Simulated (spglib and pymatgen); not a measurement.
EuTl(WO4)2: a form to analyse

```cif
data_Eu4O32Tl4W8
_chemical_formula_sum 'Eu4 Tl4 W8 O32'
_space_group_name_H-M_alt 'C2/c'
_space_group_IT_number 15
_space_group_name_Hall '-C 2yc'
_cell_length_a 10.97642
_cell_length_b 10.87583
_cell_length_c 7.55835
_cell_angle_alpha 90.000
_cell_angle_beta 129.968
_cell_angle_gamma 90.000
loop_
_atom_site_label
_atom_site_type_symbol
_atom_site_symmetry_multiplicity
_atom_site_Wyckoff_symbol
_atom_site_fract_x
_atom_site_fract_y
_atom_site_fract_z
_atom_site_occupancy
Eu1 Eu 4 e 0.00000 0.22550 0.25000 1
Tl1 Tl 4 e 0.00000 0.20344 0.75000 1
W1 W 8 f 0.19354 0.49567 0.22366 1
O1 O 8 f 0.31230 0.06804 0.05709 1
O2 O 8 f 0.27411 0.34446 0.36915 1
O3 O 8 f 0.02214 0.39383 0.47079 1
O4 O 8 f 0.13154 0.08071 0.19012 1
```

Task: Which lines does a powder of this crystal give with Co Kα radiation (λ = 1.79026 Å)?

Result: Simulated powder pattern, Co Kα, λ = 1.79026 Å (kinematic, ideal powder, no thermal factors, no anomalous dispersion; the 30 strongest lines at most, above 1 %, up to 2θ = 90°):

| 2θ (°) | I/Imax (%) | hkl |
|---|---|---|
| 15.46 | 5.8 | (110) |
| 31.19 | 34 | (130) |
| 31.21 | 100 | (220) |
| 32.32 | 27 | (-3 1 2) |
| 33.57 | 100 | (-2 2 2) |
| 36.00 | 45 | (002) |
| 38.31 | 20 | (-4 0 2) |
| 38.44 | 21 | (040) |
| 38.50 | 24 | (310) |
| 41.51 | 6.4 | (-1 3 2) |
| 50.38 | 7.5 | (400) |
| 53.69 | 21 | (042) |
| 54.56 | 15 | (132) |
| 55.40 | 9.1 | (-4 4 2) |
| 56.66 | 12 | (-4 0 4) |
| 57.08 | 18 | (-5 3 2) |
| 58.67 | 17 | (-3 5 2) |
| 60.32 | 12 | (222) |
| 62.77 | 18 | (350) |
| 64.59 | 20 | (-2 2 4) |
| 66.44 | 5.6 | (-2 6 2) |
| 66.87 | 10 | (-5 3 4) |
| 70.24 | 5.7 | (312) |
| 70.56 | 6.9 | (-4 4 4) |
| 71.73 | 5.7 | (170) |
| 71.82 | 11 | (530) |
| 72.80 | 6.8 | (-7 1 4) |
| 87.82 | 6.0 | (172) |
| 89.26 | 7.8 | (352) |
| 89.91 | 9.1 | (-5 7 2) |

Coordinates from mp-1212775 of the Materials Project (computed, not measured). (spglib and pymatgen; tolerance 0.01 Å.)
